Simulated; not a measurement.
**TiPbS3 (built on the sites of a database entry of ZrPbO3): following an unstable mode**

Which phase does TiPbS3 (built on the sites of a database entry of ZrPbO3) fall into along its unstable mode, and how much energy does it gain?

Method: DFT PBEsol, scalar-relativistic, plane waves, norm-conserving pseudopotentials.

This is a report of a sequence of runs, with most program output left out.

The structure was built from a prototype and need not be the compound's stable phase.

## 1. The starting structure

It takes space group Amm2 (No. 38, orthorhombic). The conventional cell has a = 4.686 Å, b = 6.641 Å, c = 7.060 Å, α = 90.00°, β = 90.00°, γ = 90.00°. Nearest to Ti lie 6 S at 2.24 to 2.64 Å. Pb has 5 S at 2.71 to 3.02 Å nearest. Nearest to S lie 2 Ti at 2.24 to 2.64 Å and 2 Pb at 3.02 Å. S has 2 Ti at 2.39 Å and 1 Pb at 2.71 Å nearest. Farther neighbours and most contacts between anions are not listed.

## 2. Phonons on a q mesh

The cell comes from relaxations at this level that are not shown. The mesh has a single point along some directions, so zone-edge points there are not solved. Linear response on a 2×1×1 q mesh gives force constants as far as a supercell of that size would.

File input.yaml:

```yaml
crystal:
  lattice:
    - [4.6856399981, 0.0, 0.0]
    - [0.0, 3.3204805526, 3.5297988225]
    - [0.0, -3.3204805526, 3.5297988225]
  atoms:
    - { symbol: Ti, position: [0.5, 0.4993326059, 0.4993326059] }
    - { symbol: Pb, position: [0.0, -0.0520667735, -0.0520667735] }
    - { symbol: S, position: [0.5, 0.5591020459, 0.0366171078] }
    - { symbol: S, position: [0.5, 0.0366171078, 0.5591020459] }
    - { symbol: S, position: [0.0, 0.5640150139, 0.5640150139] }
kpoints:
  mp_grid: { grid: [8, 6, 6] }
hamiltonian:
  xc: pbesol
  pseudopotentials: { kind: nc }
scf:
  occupations: { method: gaussian, width: 0.01 }
output:
  eigenvalues: true
phonons:
  method: dfpt
  qmesh: [2, 1, 1]
  temperatures: { t_max: 1000, t_step: 50 }
  qpath:
    path:
      - [[0.0, 0.0, 0.0], [0.0, 0.5, 0.5], [0.0, 0.52877104, 0.47122896]]
      - [[0.0, 0.47122896, -0.47122896], [0.0, 0.0, 0.0], [0.5, 0.0, 0.0], [0.5, 0.47122896, -0.47122896]]
      - [[0.5, 0.52877104, 0.47122896], [0.5, 0.5, 0.5], [0.0, 0.5, 0.5]]
      - [[0.0, 0.0, 0.0], [0.0, 0.5, 0.0], [0.5, 0.5, 0.0], [0.5, 0.0, 0.0], [0.5, 0.5, 0.5]]
    npoints: 10
```

Command:

```
$ dft run input.yaml --threads 8 --pin off --max-ram 14336MiB --backend cpu --events-out ev --progress --plain --runs-dir out
```

The job ended after 8.3 min (8 threads of Arm Neoverse V2, shared host; peak memory 8.3 GiB).

Numbers from this step:

| Property | Result |
| --- | --- |
| gap on the k-mesh | 0.1958 eV |
| volume per atom | 21.97 Å³ |
| sum-rule residual before enforcement | 1.06e-4 eV/Å² |
| point group | mm2 |
| highest optical mode at the zone centre (no LO-TO term) | 381.3 cm⁻¹ |
| lowest optical zone-centre mode | -60.61 cm⁻¹ |
| lowest mode on the q mesh (acoustic modes at Γ apart) | -60.61 cm⁻¹ |
| highest frequency at a solved wavevector (no LO-TO term at Γ) | 385.0 cm⁻¹ |

Frequencies (cm⁻¹) solved at each irreducible wavevector; negative means imaginary. Frequencies by wavevector, by row:

```csv
q in reciprocal lattice units,star,mode 1,mode 2,mode 3,mode 4,mode 13,mode 14,mode 15
0 0 0,1,-60.6,0,0,0,327.6,336.3,381.3
-0.5 0 0,1,-25.7,42.9,45.8,54.7,327.4,373.4,385
```

Symmetry leaves 2 wavevectors to solve. The lowest mode among them, the acoustic zeros apart, lies at Γ and is imaginary, 60.6i cm⁻¹, so the energy falls along it.

## 3. The mode frozen in, largest atomic shift 0 Å

The mode followed lies at q = (-0.5, 0, 0) with frequency 25.7i cm⁻¹, one of the unstable modes though not the softest. At small amplitude the distorted cell has space group no. 40 by a symmetry search on the positions. The undistorted cell that holds it gives the zero of energy on the same k mesh.

System of this step: TiPbS3 (built on the sites of a database entry of ZrPbO3). It takes space group Amm2 (No. 38, orthorhombic). The conventional cell has a = 4.686 Å, b = 6.641 Å, c = 7.060 Å, α = 90.00°, β = 90.00°, γ = 90.00°. Nearest to Ti lie 6 S at 2.24 to 2.64 Å. Nearest to Pb lie 5 S at 2.71 to 3.02 Å. Nearest to S lie 2 Ti at 2.24 to 2.64 Å and 2 Pb at 3.02 Å. Nearest to S lie 2 Ti at 2.39 Å and 1 Pb at 2.71 Å. Farther neighbours and most contacts between anions are not listed.

File input.yaml:

```yaml
crystal:
  lattice:
    - [0.0, 3.3204805526, 3.5297988225]
    - [0.0, -3.3204805526, 3.5297988225]
    - [9.3712799962, 0.0, 0.0]
  atoms:
    - { symbol: Ti, position: [0.4993326059, 0.4993326059, 0.25] }
    - { symbol: Ti, position: [0.4993326059, 0.4993326059, 0.75] }
    - { symbol: Pb, position: [0.9479332265, 0.9479332265, 0.0] }
    - { symbol: Pb, position: [0.9479332265, 0.9479332265, 0.5] }
    - { symbol: S, position: [0.5591020459, 0.0366171078, 0.25] }
    - { symbol: S, position: [0.5591020459, 0.0366171078, 0.75] }
    - { symbol: S, position: [0.0366171078, 0.5591020459, 0.25] }
    - { symbol: S, position: [0.0366171078, 0.5591020459, 0.75] }
    - { symbol: S, position: [0.5640150139, 0.5640150139, 0.5] }
    - { symbol: S, position: [0.5640150139, 0.5640150139, 0.0] }
kpoints:
  mp_grid: { grid: [6, 6, 4] }
hamiltonian:
  xc: pbesol
  pseudopotentials: { kind: nc }
scf:
  occupations: { method: gaussian, width: 0.01 }
output:
  forces: true
  stress: true
  eigenvalues: true
```

Elapsed: 30 s, on 8 threads; peak memory 2.7 GiB.

This step gave:

```
pressure                         : 0.001826 GPa
energy from the undistorted cell : 0 meV/atom
```

The run ends at a pressure of 0.00 GPa, with forces up to 4.4e-4 eV/Å.

## 4. The mode frozen in, largest atomic shift 0.14 Å

The atoms are moved along the unstable eigenvector, the largest shift by 0.14 Å, with the cell fixed.

File input.yaml:

```yaml
crystal:
  lattice:
    - [0.0, 3.3204805526, 3.5297988225]
    - [0.0, -3.3204805526, 3.5297988225]
    - [9.3712799962, 0.0, 0.0]
  atoms:
    - { symbol: Ti, position: [0.4993326059, 0.4993326059, 0.25] }
    - { symbol: Ti, position: [0.4993326059, 0.4993326059, 0.75] }
    - { symbol: Pb, position: [0.9268519406, 0.9690145125, 0.0] }
    - { symbol: Pb, position: [0.9690145125, 0.9268519406, 0.5] }
    - { symbol: S, position: [0.5591020459, 0.0366171078, 0.2448197274] }
    - { symbol: S, position: [0.5591020459, 0.0366171078, 0.7551802726] }
    - { symbol: S, position: [0.0366171078, 0.5591020459, 0.2551802726] }
    - { symbol: S, position: [0.0366171078, 0.5591020459, 0.7448197274] }
    - { symbol: S, position: [0.5501843094, 0.5778457184, 0.5] }
    - { symbol: S, position: [0.5778457184, 0.5501843094, 0.0] }
kpoints:
  mp_grid: { grid: [6, 6, 4] }
hamiltonian:
  xc: pbesol
  pseudopotentials: { kind: nc }
scf:
  occupations: { method: gaussian, width: 0.01 }
output:
  forces: true
  stress: true
  eigenvalues: true
```

It took 30 s on 8 threads; peak memory 2.6 GiB; 3.9 min of CPU time.

This step gave:

| Quantity | Value |
| --- | --- |
| pressure | 0.2133 GPa |
| gap on the k-mesh | 0.2328 eV |
| energy from the undistorted cell | -0.694 meV/atom |

The energy, extrapolated to zero smearing, is -0.69 meV/atom against the undistorted cell.

The run ends at a pressure of 0.21 GPa, with forces up to 0.073 eV/Å.

## 5. Energy along the mode, all amplitudes (two of the runs are shown above)

An imaginary frequency means negative curvature, so the energy should fall and then rise again as anharmonic terms take over.

Numbers from this step:

```
depth at the lowest point sampled  : 0.694 meV/atom
largest atomic shift at that point : 0.14 Å
```

The energy from the parent by largest atomic shift:

```csv
largest atomic shift (Å),energy from the parent (meV/atom)
0.000,0
0.040,-0.086
0.080,-0.313
0.140,-0.694
0.220,-0.282
0.320,5.17
```

Displacement at unit largest shift by atom:

```csv
atom,x (Å),y (Å),z (Å),size
Ti1,0.00,0.00,0.00,0.00
Ti2,0.00,0.00,0.00,0.00
Pb3,0.00,-1.00,0.00,1.00
Pb4,0.00,1.00,0.00,1.00
S5,-0.35,0.00,0.00,0.35
S6,0.35,0.00,0.00,0.35
S7,0.35,0.00,0.00,0.35
S8,-0.35,0.00,0.00,0.35
S9,0.00,-0.66,0.00,0.66
S10,0.00,0.66,0.00,0.66
```

The lowest of the steps tried is at 0.14 Å, 0.694 meV/atom below the parent; the bottom of the well need not coincide with a step.

## 6. Relaxation from the frozen mode

Starting from the lowest point found, all atoms and the cell are let go, so that strain and other modes of the same symmetry can join in.

Edit input.yaml of step 4 so:

```diff
@@ -27 +27,6 @@
   eigenvalues: true
+relax:
+  adjacent_minimum: "off"
+  f_tol: 0.002
+  max_steps: 120
+  cell: { stress_tol: 0.03 }
```

The job ended after 4.1 min (8 threads; peak memory 2.8 GiB; 32 min of CPU time).

Relaxation path:

```csv
step,energy less that of the first step (eV),largest force component (eV/Å),pressure (GPa),volume (Å³)
1,0.0000,0.0623,0.21,219.67
2,-0.0056,0.0498,-0.12,220.04
3,-0.0089,0.0423,-0.05,219.50
4,-0.0147,0.0511,0.11,218.99
5,-0.0154,0.0999,0.46,218.49
6,-0.0258,0.0545,-0.17,220.04
7,-0.0277,0.0182,0.00,219.11
8,-0.0278,0.0059,-0.01,219.22
9,-0.0278,0.0049,0.01,219.16
10,-0.0278,0.0004,0.00,219.19
11*,-0.0278,0.0003,0.00,219.19
```

Relaxation steps marked * repeat the geometry before them on a plane-wave basis chosen anew for their cell, so energy and pressure can jump there.

The run keeps the 4 symmetry operations that it works with, so distortions that break them were not tested.

```csv
"conventional cell, symmetrised",before,after,change
a (Å),9.371,9.383,+0.1 %
b (Å),6.641,6.706,+1.0 %
c (Å),7.060,6.966,-1.3 %
volume (Å³/atom),21.97,21.92,-0.2 %
```

The atoms that moved most (Å, as changes of fractional coordinates times the final cell):

```csv
atom,dx,dy,dz,length
Pb3,0.000,-0.238,0.128,0.270
Pb4,0.000,0.238,0.128,0.270
S6,0.042,-0.026,-0.068,0.084
S7,0.042,0.026,-0.068,0.084
S5,-0.042,-0.026,-0.068,0.084
S8,-0.042,0.026,-0.068,0.084
S9,0.000,-0.042,0.052,0.067
S10,0.000,0.042,0.052,0.067
```

Final coordinates:

```xyz
10
Lattice="0.0000 3.3531 3.4831 0.0000 -3.3531 3.4831 9.3834 0.0000 0.0000" Properties=species:S:1:pos:R:3 pbc="T T T"
Ti    2.3458    0.0000    3.4340
Ti    7.0375    0.0000    3.4340
Pb    0.0000   -0.3795    6.7315
Pb    4.6917    0.3795    6.7315
S     2.2555    1.7255    2.0073
S     7.1279    1.7255    2.0073
S     2.4362   -1.7255    2.0073
S     6.9472   -1.7255    2.0073
S     4.6917   -0.1345    3.9810
S     0.0000    0.1345    3.9810
```

This step gave:

* pressure: 0.001677 GPa
* gap on the k-mesh: 0.2756 eV
* volume per atom: 21.92 Å³

The distorted start has space group Ama2; the relaxation ends in Ama2.

## 7. The phases reached

The phases reached along the modes that were followed are set side by side.

Energies are those of the first relaxation, on the mesh of the frozen mode; space group, volume and gap are those of the last relaxation. Phases, by row:

```csv
mode frozen in,space group,energy from parent (meV/atom),volume (Å³/atom),gap on mesh (eV),lowest zone-centre optical mode (cm⁻¹),largest shift (Å)
parent,Amm2,0,21.97,0.196,–,–
"q = (0, 0, 0), 61i cm⁻¹",P4mm,-16.11,22.91,0.051,27.9,0.431
"q = (-0.5, 0, 0), 26i cm⁻¹",Ama2,-3.47,21.92,0.276,–,0.401
```

## 8. What came out

| Item | Value |
| --- | --- |
| unstable mode of the parent | q = (-0.5, 0, 0), 26i cm⁻¹ |
| depth at the lowest point sampled | 0.694 meV/atom |
| largest atomic shift at that point | 0.14 Å |
| space group reached (within 0.01 Å) | Ama2 |
| energy gained over the parent (first relaxation, on the mesh of the frozen mode) | 3.47 meV/atom |
| volume per atom, phase reached | 21.9 Å³ |
| gap on the k-mesh, phase reached | 0.276 eV |

What this shows: Along this mode the structure falls into Ama2, 3.47 meV/atom below the parent. At the parent's cell the well is 0.694 meV/atom deep on the steps tried, with its lowest point at a shift of 0.14 Å. Relaxing atoms and cell changes the gain by +2.78 meV/atom against the lowest step (energies at zero smearing). Most of the total comes from this relaxation. The modes of the phase reached were not computed on this path. How so shallow a well moves with the k mesh was not tested. Of the 2 patterns followed to their end from this parent, this one ends 12.6 meV/atom above the lowest, P4mm. Each path keeps the symmetry of its pattern, so a lower phase may lie along a pattern not tried. The q mesh is too sparse to interpolate, so only the solved wavevectors are given. The program warns that the interpolation holds no quadrupole term, so branches close to Γ can be off in this crystal. Spin-orbit coupling is left out, which can matter for the heavy elements here. The starting cell was built on a prototype and not taken from a measurement, so the phase need not exist.

[Logs are printed without paths, hosts, clocks, repeated set-up lines and the standing remarks that a program may print on its own settings, such as how far it seeks lower states.]

[Hosts, paths, dates, database ids (printed as entryN), source tags and the programs' standing remarks are cut or masked in the printed files.]
